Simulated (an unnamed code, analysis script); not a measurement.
## CrAgS2: energy against the total moment

Aim: the energy of CrAgS2 as its total moment is fixed at a series of values, and its answer to a field.

Calculated with the unnamed code; LDA with U = 3.5 eV on Cr d, PAW set soft_2 (files made for PBE).

The database entry behind the starting cell differs from later determinations by our own check (c about 0.3 % short), so it need not match the best structure at ambient conditions.

In doubt: warnings of the run leave room for a lower electronic state (step 3), so energies may not be the lowest and differences between runs may mislead.

## (1) Starting point

The structure is trigonal, space group R3m (No. 160). Conventional cell: a = 3.497 Å, b = 3.497 Å, c = 20.481 Å, α = 90.00°, β = 90.00°, γ = 120.00°. Nearest to Cr lie 6 S at 2.39 to 2.45 Å. Ag has 4 S at 2.36 to 2.71 Å nearest. S has 1 Ag at 2.36 Å and 3 Cr at 2.39 Å nearest. Nearest to S lie 3 Cr at 2.45 Å and 3 Ag at 2.71 Å. Farther neighbours and most contacts between anions are not listed.

## (2) Starting state

The work starts on two spin channels, which tell the size of the moments.

Input file input.yaml:

```yaml
crystal:
  lattice:
    - [1.7487, 1.0096124157, 6.827]
    - [-1.7487, 1.0096124157, 6.827]
    - [0.0, -2.0192248315, 6.827]
  atoms:
    - { symbol: Cr, position: [0.0, 0.0, 0.0], spin: 3.0 }
    - { symbol: Ag, position: [0.156, 0.156, 0.156] }
    - { symbol: S, position: [0.2713, 0.2713, 0.2713] }
    - { symbol: S, position: [0.7341, 0.7341, 0.7341] }
magnetization:
  spin_polarized: true
kpoints:
  mp_grid: { grid: [6, 6, 6] }
hamiltonian:
  xc: lda
  hubbard: { sites: [{ species: Cr, l: d, u_eff: 3.5 }] }
scf:
  occupations: { method: fermi_dirac, width: 0.02 }
  max_iter: 120
  convergence: { dr2_threshold: 1.0e-08 }
output:
  write_density: true
  write_potential: true
  elf: true
  volumetric_format: npy
```

Command:

```sh
dft run input.yaml --threads 1 --pin off --max-ram 2048MiB --backend cpu --events-out ev --progress --plain --runs-dir out
```

Numbers of over 12 decimals in the logs are rounded to 6 here.

What it wrote:

```text
basis.fft_grid_basis auto: the FFT boxes are laid along the combinations [[1, -1, 0], [0, 1, 0], [0, -1, 1]] of the cell's own vectors, 3.497, 7.119 and 3.497 Å long. The dense box has 24×48×24 points. Along the cell's own vectors, as sized, it would have 48×48×48, 4.00 times as many. Of the 6 symmetry operations that the crystal satisfies within crystal.symmetry.tolerance (time reversal apart; of a slab, those that  [...]
Cr: projections on atomic orbitals take those of the free atom [Ne] 3s2 3p6 3d5 4s1, of charge +0.00 (hamiltonian.pseudopotentials.projection_atoms); the dataset's partial waves leave at most 7.0e-7 of an orbital's norm unspanned inside its sphere
Ag: projections on atomic orbitals take those of the free atom [Ar 3d10] 4s2 4p6 4d10 5s1, of charge +0.00 (hamiltonian.pseudopotentials.projection_atoms); the dataset's partial waves leave at most 1.2e-5 of an orbital's norm unspanned inside its sphere
S: projections on atomic orbitals take those of the free atom [Ne] 3s2 3p4, of charge +0.00 (hamiltonian.pseudopotentials.projection_atoms); the dataset's partial waves leave at most 1.6e-7 of an orbital's norm unspanned inside its sphere
Engine: dft, aarch64-unknown-linux-gnu
Pseudopotentials: kind: paw
Pseudopotential: Cr, paw, valence charge 14, recommended cutoff 420 eV (normal), Cr.paw
Pseudopotential: Ag, paw, valence charge 19, recommended cutoff 420 eV (normal), Ag.paw
Pseudopotential: S, paw, valence charge 6, recommended cutoff 420 eV (normal), S.paw
Functional definition: SPW92
  exchange = slater_x
  correlation = pw_c
Crystal: 4 atoms, lattice volume = 72.319 Å³
Basis set: ecut = 420 eV, 1415 PW (Γ), FFT grids on a1−a2, a2, −a2+a3
Bands: 29, of which v1, the nominal top of the filled ones, is band 23 counted from 1 (22 counted from 0)
Symmetry: 6 space group operations
Space group: R3m (ITA 160), of the structure as read, at distance tolerance 4.2e-5 Å
Magnetic group: BNS 160.65 (UNI 1295), of the structure as read, at distance tolerance 4.2e-5 Å
k-points: 32 of 216 (time reversal used)
Non-local potential: Cr, projectors of the file, l = 0: 3, l = 1: 2, l = 2: 3, l = 3: 1
Non-local potential: Ag, projectors of the file, l = 0: 3, l = 1: 2, l = 2: 2, l = 3: 1
Non-local potential: S, projectors of the file, l = 0: 2, l = 1: 2, l = 2: 2
PAW form: soft (Blöchl's): semilocal exchange-correlation on the pseudo side does not see the compensation charge
PAW frozen core: Cr, regenerated for the run's functional, and the local potential with it (the file was generated under x = pbe(κ = 0.804, μ = 0.219515), c = pbe(β = 0.066725))
PAW frozen core: Ag, regenerated for the run's functional, and the local potential with it (the file was generated under x = pbe(κ = 0.804, μ = 0.219515), c = pbe(β = 0.066725))
PAW frozen core: S, regenerated for the run's functional, and the local potential with it (the file was generated under x = pbe(κ = 0.804, μ = 0.219515), c = pbe(β = 0.066725))
PAW one-centre angular grid: Cr, 590 points (default); XC on 64 Gauss nodes
PAW one-centre angular grid: Ag, 590 points (default); XC on 64 Gauss nodes
PAW one-centre angular grid: S, 110 points (default); XC on 64 Gauss nodes
Initial density: superposition of atomic densities (chi_scale 0.1, normalization cell, long waves kept (reshape's long-wave potential 0.20 eV rms))
Starting moments: Σ|m| = 3 μB on 1 of 4 sites
Initial wavefunctions: pseudopotential atomic-orbital guess
Functional: x = slater, c = lda
SCF iter   1: F=—  HF=-12520.665073 eV  |F-HF|=—  |Δ(HF+E_count)|=         —  Δρ=5.91e-2 (↑5.91e-2 ↓3.48e-2)  dr2=1.67e1  dr2_m=3.23e-1  M=3.013 μB ∫|m|=4.076 μB  β_m=1.00  ethr=3.10e-3  ⟨swp⟩=5.8  Hψ=7495  notcnv=0
preconditioner: auto → Resta (q_TF=auto, 2.521 Å⁻¹)  ε∞=10.1  [insulator: Δε(μ)=0.059 eV  Ē_g=7.784 eV  σ=0.020 eV  W_gap=0.62  n_scr=22 (ndim 8)  ℏωp=23.5 eV  f_vac=0.000  D(μ)=0.92/eV (n_scr^D=2)  ε∞_Penn≈10.1]
spin=Collinear: Resta preconditioning applied to the charge; magnetization (m = ρ↑ − ρ↓) channel mixes plain (no charge-response kernel on spin).
SCF iter   2: F=—  HF=-12519.625801 eV  |F-HF|=—  |Δ(HF+E_count)|=    1.04e0  Δρ=3.07e-2 (↑3.07e-2 ↓1.60e-2)  dr2=1.84e0  dr2_m=1.26e-1  M=3.000 μB ∫|m|=3.818 μB  β_m=0.30  ethr=3.10e-3  ⟨swp⟩=3.4  Hψ=3854  notcnv=0  defer=60
SCF iter   3: F=—  HF=-12519.586951 eV  |F-HF|=—  |Δ(HF+E_count)|=   3.88e-2  Δρ=1.50e-2 (↑1.50e-2 ↓1.09e-2)  dr2=8.73e-1  dr2_m=3.81e-2  M=3.000 μB ∫|m|=3.873 μB  β_m=0.30  ethr=3.10e-3  ⟨swp⟩=2.0  Hψ=2738  notcnv=0  defer=79
SCF iter   4: F=—  HF=-12519.527182 eV  |F-HF|=—  |Δ(HF+E_count)|=   5.98e-2  Δρ=7.20e-3 (↑7.20e-3 ↓6.12e-3)  dr2=1.43e-1  dr2_m=1.61e-2  M=3.000 μB ∫|m|=3.889 μB  β_m=1.00  ethr=1.94e-3  ⟨swp⟩=2.2  Hψ=2683  notcnv=0  defer=82
SCF iter   5: F=—  HF=-12519.566763 eV  |F-HF|=—  |Δ(HF+E_count)|=   3.96e-2  Δρ=4.91e-3 (↑4.91e-3 ↓1.79e-3)  dr2=3.62e-2  dr2_m=3.09e-3  M=3.000 μB ∫|m|=3.839 μB  β_m=0.30  ethr=3.18e-4  ⟨swp⟩=2.5  Hψ=2750  notcnv=0  defer=78
SCF iter   6: F=—  HF=-12519.595115 eV  |F-HF|=—  |Δ(HF+E_count)|=   2.84e-2  Δρ=2.13e-3 (↑2.13e-3 ↓1.47e-3)  dr2=7.18e-3  dr2_m=1.07e-3  M=3.000 μB ∫|m|=3.832 μB  β_m=0.30  ethr=8.04e-5  ⟨swp⟩=2.0  Hψ=2332  notcnv=0  defer=78
SCF iter   7: F=—  HF=-12519.611459 eV  |F-HF|=—  |Δ(HF+E_count)|=   1.63e-2  Δρ=1.81e-3 (↑9.41e-4 ↓1.81e-3)  dr2=5.57e-3  dr2_m=3.39e-4  M=3.000 μB ∫|m|=3.827 μB  β_m=0.30  ethr=1.60e-5  ⟨swp⟩=2.2  Hψ=2947  notcnv=0  defer=78
SCF iter   8: F=—  HF=-12519.620453 eV  |F-HF|=—  |Δ(HF+E_count)|=   8.99e-3  Δρ=2.12e-3 (↑2.12e-3 ↓8.71e-4)  dr2=2.04e-3  dr2_m=1.40e-3  M=3.000 μB ∫|m|=3.795 μB  β_m=0.30  ethr=1.24e-5  ⟨swp⟩=2.4  Hψ=2888  notcnv=0  defer=78
SCF iter   9: F=—  HF=-12519.626183 eV  |F-HF|=—  |Δ(HF+E_count)|=   5.73e-3  Δρ=1.49e-3 (↑1.49e-3 ↓9.05e-4)  dr2=5.85e-4  dr2_m=9.33e-4  M=3.000 μB ∫|m|=3.783 μB  β_m=0.30  ethr=4.53e-6  ⟨swp⟩=2.3  Hψ=2882  notcnv=0  defer=78
SCF iter  10: F=—  HF=-12519.629627 eV  |F-HF|=—  |Δ(HF+E_count)|=   3.44e-3  Δρ=1.57e-3 (↑1.57e-3 ↓7.35e-4)  dr2=7.37e-4  dr2_m=8.77e-4  M=3.000 μB ∫|m|=3.769 μB  β_m=0.30  ethr=1.30e-6  ⟨swp⟩=1.6  Hψ=2029  notcnv=0  defer=78
SCF iter  11: F=—  HF=-12519.631690 eV  |F-HF|=—  |Δ(HF+E_count)|=   2.06e-3  Δρ=1.42e-3 (↑1.42e-3 ↓6.59e-4)  dr2=6.44e-4  dr2_m=7.11e-4  M=3.000 μB ∫|m|=3.758 μB  β_m=0.30  ethr=1.30e-6  ⟨swp⟩=1.2  Hψ=1839  notcnv=0  defer=78
SCF iter  12: F=—  HF=-12519.632870 eV  |F-HF|=—  |Δ(HF+E_count)|=   1.18e-3  Δρ=8.81e-4 (↑8.81e-4 ↓7.58e-4)  dr2=2.26e-5  dr2_m=4.45e-4  M=3.000 μB ∫|m|=3.751 μB  β_m=0.30  ethr=1.30e-6  ⟨swp⟩=2.0  Hψ=2346  notcnv=0  defer=78
SCF iter  13: F=—  HF=-12519.633624 eV  |F-HF|=—  |Δ(HF+E_count)|=   7.54e-4  Δρ=7.24e-4 (↑7.24e-4 ↓7.12e-4)  dr2=1.17e-6  dr2_m=3.42e-4  M=3.000 μB ∫|m|=3.744 μB  β_m=0.30  ethr=5.02e-8  ⟨swp⟩=2.2  Hψ=2852  notcnv=0  defer=78
Mixer restart at iter 13: flushing history
spin-set hold released at iteration 13 (site moments contracting): the magnetisation degrees of freedom join the quasi-Newton model from the next iteration; the mixer history was flushed
SCF iter  14: F=—  HF=-12519.634114 eV  |F-HF|=—  |Δ(HF+E_count)|=   4.90e-4  Δρ=7.54e-4 (↑7.54e-4 ↓5.85e-4)  dr2=3.37e-5  dr2_m=2.97e-4  M=3.000 μB ∫|m|=3.736 μB  β_m=0.51  ethr=2.60e-9  ⟨swp⟩=2.3  Hψ=3257  notcnv=0  defer=78
SCF iter  15: F=—  HF=-12519.635001 eV  |F-HF|=—  |Δ(HF+E_count)|=   8.87e-4  Δρ=4.26e-4 (↑1.62e-4 ↓4.26e-4)  dr2=1.51e-4  dr2_m=3.23e-5  M=3.000 μB ∫|m|=3.716 μB  β_m=0.57  ethr=2.60e-9  ⟨swp⟩=3.2  Hψ=4600  notcnv=0  defer=78
SCF iter  16: F=—  HF=-12519.635091 eV  |F-HF|=—  |Δ(HF+E_count)|=   8.98e-5  Δρ=1.90e-4 (↑1.90e-4 ↓9.79e-5)  dr2=1.19e-5  dr2_m=1.31e-5  M=3.000 μB ∫|m|=3.703 μB  β_m=0.77  ethr=2.60e-9  ⟨swp⟩=3.2  Hψ=3970  notcnv=0  defer=78
SCF iter  17: F=—  HF=-12519.635102 eV  |F-HF|=—  |Δ(HF+E_count)|=   1.11e-5  Δρ=3.40e-5 (↑2.48e-5 ↓3.40e-5)  dr2=3.01e-6  dr2_m=5.75e-8  M=3.000 μB ∫|m|=3.700 μB  β_m=0.82  ethr=2.60e-9  ⟨swp⟩=2.3  Hψ=3192  notcnv=0  defer=78
SCF iter  18: F=—  HF=-12519.635102 eV  |F-HF|=—  |Δ(HF+E_count)|=   1.23e-7  Δρ=7.84e-6 (↑7.84e-6 ↓7.02e-6)  dr2=1.87e-7  dr2_m=2.32e-9  M=3.000 μB ∫|m|=3.700 μB  β_m=0.74  ethr=2.60e-9  ⟨swp⟩=1.5  Hψ=2258  notcnv=0  defer=78
SCF iter  19: F=-12519.635101 eV  HF=-12519.635101 eV  |F-HF|=3.24e-9  |Δ(HF+E_count)|=   2.54e-8  Δρ=1.49e-6 (↑1.49e-6 ↓1.07e-6)  dr2=4.68e-9  dr2_m=1.64e-10  M=3.000 μB ∫|m|=3.700 μB  ethr=2.22e-11  ⟨swp⟩=7.6  Hψ=6921  notcnv=0
SCF 1 converged in 19 iterations: F = -12519.635101 eV  dr2 = 4.68e-9
  greatest PAW one-centre occupation: 1.002 electrons in one spin orbital (limit 2), on the Ag atom at site 1 (counted from 0), in its partial waves of l = 0
SCF converged after 19 iterations
Magnetization: 3.0000 μB (24.0000 up, 21.0000 down)
Absolute magnetization: 3.7004 μB (∫|ρ↑−ρ↓|, with the PAW one-centre terms)
Spin contamination: 0.1723 ħ² per cell (⟨S²⟩ above its minimum at these occupations)
Per-site moments (μB) at R_I (Å): [(2.914198, 0.984091), (-0.022002, 0.97410196125), (-0.146731, 0.97410196125), (-0.109654, 1.009126)]
Free energy (F): -12519.635101 eV
Harris-Foulkes:  -12519.635101 eV  (|F-HF|=3.24e-9)
Internal energy: -12519.635101 eV  (E = F + TS)
E sigma→0 (E₀):  -12519.635101 eV
Fermi energy:    10.168901 eV
--- Per-component energies (eV) ---
  E_band       = -592.994066
  E_kinetic    = 1083.873945
  E_local      = -5034.929948  (includes V_loc(G=0)·N_el)
  E_nonlocal   = 233.306878
  E_hartree    = 2191.411739
  E_xc         = -512.797478
  E_vxc        = -585.310125  (∫ρ·V_xc dr)
  E_hubbard    = 1.950242  (on-site DFT+U / exact-exchange correction)
  E_vhub       = -4.408275  (the Hubbard potential's part of the band-sum identity)
  E_paw        = -6052.209364  (= ΣΔE_a)
  E_vpaw       = -668.355568  (= ΣTr[D̂ρ^β])
  E_aug_tail   = 0.000617  (compensation charges beyond the density's cutoff)
  E_ewald      = -4431.638060
  E_core_change = 1.396327  (= ΣΔE_core)
  E_smearing   = -0.000000  (= −TS)
  E_closure    = 0.000000  (closes the sum)
  Σ components = -12519.635101   (vs F -12519.635101, Δ=0.00e0)
--- Band table (eV; the first three rows and the last of 64) ---
  k-point 0 ↑: bands = [... 19 lower, 7.3463, 7.4405, 8.6678, 9.8948, 9.8948, 11.9020, 12.0097, 12.0097, ... 2 higher]
  k-point 1 ↑: bands = [... 19 lower, 7.1158, 7.4138, 8.8345, 9.2977, 9.7908, 10.9744, 11.8002, 12.8831, ... 2 higher]
  k-point 2 ↑: bands = [... 19 lower, 7.0459, 7.4128, 8.2004, 8.9399, 9.1778, 10.8355, 11.6439, 13.9670, ... 2 higher]
  k-point 31 ↓: bands = [... 19 lower, 9.4589, 9.4589, 12.4663, 12.4663, 12.7809, 14.0091, 14.1168, 14.1168, ... 2 higher]
Occupation matrices written to <dir>
```

Wall time 22 s (1 thread of Arm Neoverse V2, shared host); peak memory 0.39 GiB.

Spin moment in the atom's sphere by atom:

| atom | spin moment in the atom's sphere (μB) |
| --- | --- |
| Cr1 | 2.91 |
| Ag2 | -0.02 |
| S3 | -0.15 |
| S4 | -0.11 |

Tables count atoms from 1; parts of the log count from 0.

The run ends ferromagnetic on the main sites, with smaller opposed moments on others, with a net moment of 3 μB a cell. With one Cr atom carrying the moment, parallel order of its images is forced by the cell, not found.

Spin density in the ac plane of the conventional cell at fractional y = 0.000, with atoms of Cr and Ag and S within 0.2 Å of it.

Ten even steps from '_' (-0.1 e/Å³) to '@' (2.7 e/Å³), each cell a mean:
```
**==..________________..::++
____________________________
____________________________
____________________________
____________________________
____________________________
____________________________
____________________________
____________________________
____________________________
____________________________
____________________________
____________________________
____________________________
____________________________
____________________________
____________________________
____________________________
____________________________
____________________________
____________________________
____________________________
____________________________
@@**::..______________..==##
```
Columns run along a (3.5 Å), rows up along c (20.5 Å), edges of the conventional cell, whose origin can differ from the input's. Atoms in or near the plane, at fractional coordinates: Cr at (0.00, 0.00), Ag at (0.00, 0.84), S at (0.00, 0.73), S at (0.00, 0.27).

Valence density in the ac plane of the conventional cell at fractional y = 0.000, with atoms of Cr and Ag and S within 0.2 Å of it. It is the smooth field of the valence electrons, not physical close to the nuclei.

Ten steps, logarithmic in the rise over the least value, from '_' (0 e/Å³) to '@' (16 e/Å³), each cell a mean:
```
%%##++--::..........::==**%%
..........::::::::::........
++==--::..............::--==
@@@@##++::..______..--**%%@@
##**++--..________..::==++##
==----::..________....::----
::--==--::....__..::--====--
----::::::..........::::----
______....::::::::......____
______....::::--::::..______
________....::::::....______
________..::::::::::..______
__________..........________
__________..........________
______....::::--::::....____
______....::::::::::....____
------::::..........::::----
::--==--::....__..::--====--
------::............::::----
______....::::::::::....____
__________..........________
________............________
::......::::::::::::........
@@%%**--::..........::==##%%
```
Columns run along a (3.5 Å), rows up along c (20.5 Å), edges of the conventional cell, whose origin can differ from the input's. Atoms in or near the plane, at fractional coordinates: Cr at (0.00, 0.00), Ag at (0.00, 0.84), S at (0.00, 0.73), S at (0.00, 0.27).

ELF in the ac plane of the conventional cell at fractional y = 0.000, with atoms of Cr and Ag and S within 0.2 Å of it. It is the smooth field of the valence electrons, not physical close to the nuclei.

Values, 24 rows by 14 columns, each cell a mean:
```
0.67 0.58 0.39 0.25 0.26 0.36 0.41 0.42 0.40 0.31 0.22 0.27 0.46 0.62
0.13 0.14 0.20 0.34 0.53 0.67 0.72 0.73 0.71 0.63 0.47 0.27 0.16 0.13
0.29 0.27 0.22 0.20 0.23 0.33 0.41 0.44 0.39 0.29 0.21 0.20 0.24 0.28
0.74 0.67 0.53 0.39 0.24 0.15 0.11 0.10 0.12 0.18 0.29 0.44 0.59 0.70
0.45 0.42 0.35 0.28 0.21 0.14 0.08 0.06 0.10 0.16 0.23 0.30 0.38 0.43
0.65 0.67 0.68 0.62 0.48 0.26 0.10 0.06 0.15 0.35 0.54 0.64 0.68 0.66
0.20 0.42 0.74 0.83 0.75 0.48 0.22 0.14 0.29 0.60 0.79 0.83 0.63 0.32
0.58 0.60 0.60 0.51 0.36 0.21 0.15 0.14 0.16 0.25 0.42 0.56 0.62 0.60
0.11 0.11 0.14 0.19 0.26 0.33 0.36 0.37 0.35 0.31 0.24 0.17 0.12 0.11
0.03 0.05 0.13 0.31 0.53 0.69 0.76 0.78 0.74 0.63 0.46 0.25 0.10 0.04
0.03 0.04 0.09 0.15 0.23 0.30 0.34 0.35 0.33 0.28 0.21 0.13 0.07 0.04
0.05 0.07 0.10 0.13 0.17 0.20 0.23 0.24 0.22 0.19 0.16 0.12 0.08 0.06
0.04 0.05 0.08 0.12 0.16 0.18 0.20 0.20 0.19 0.18 0.15 0.11 0.07 0.05
0.02 0.03 0.08 0.19 0.32 0.44 0.50 0.52 0.49 0.40 0.27 0.13 0.05 0.02
0.03 0.06 0.16 0.35 0.56 0.71 0.78 0.80 0.77 0.67 0.49 0.26 0.10 0.04
0.14 0.14 0.15 0.19 0.24 0.29 0.31 0.32 0.31 0.27 0.22 0.17 0.14 0.14
0.63 0.66 0.66 0.57 0.40 0.22 0.15 0.14 0.17 0.29 0.46 0.61 0.66 0.64
0.22 0.42 0.74 0.82 0.72 0.44 0.20 0.13 0.26 0.57 0.78 0.82 0.63 0.33
0.74 0.74 0.69 0.55 0.37 0.21 0.14 0.13 0.15 0.26 0.44 0.61 0.72 0.74
0.23 0.21 0.16 0.15 0.16 0.21 0.25 0.27 0.24 0.19 0.15 0.15 0.18 0.21
0.04 0.05 0.07 0.11 0.15 0.19 0.21 0.22 0.21 0.18 0.14 0.10 0.06 0.04
0.04 0.05 0.10 0.20 0.33 0.43 0.48 0.49 0.47 0.39 0.28 0.17 0.08 0.05
0.17 0.16 0.20 0.36 0.57 0.70 0.73 0.74 0.72 0.66 0.50 0.30 0.18 0.17
0.79 0.70 0.48 0.27 0.22 0.32 0.37 0.38 0.36 0.29 0.23 0.34 0.58 0.74
```
Columns run along a (3.5 Å), rows up along c (20.5 Å), edges of the conventional cell, whose origin can differ from the input's. Atoms in or near the plane, at fractional coordinates: Cr at (0.00, 0.00), Ag at (0.00, 0.84), S at (0.00, 0.73), S at (0.00, 0.27).

(Part 1 of 2 ends here.)

[Logs and program files are shortened in this print: banners, set-up blocks, solver, clock and traceback lines can be left out without a mark of their own.]

[Logs are printed without paths, hosts, clocks, repeated set-up lines and the standing remarks that a program may print on its own settings, such as how far it seeks lower states.]

[Hosts, paths, dates, database ids (printed as entryN), source tags and the programs' standing remarks are cut or masked in the printed files.]
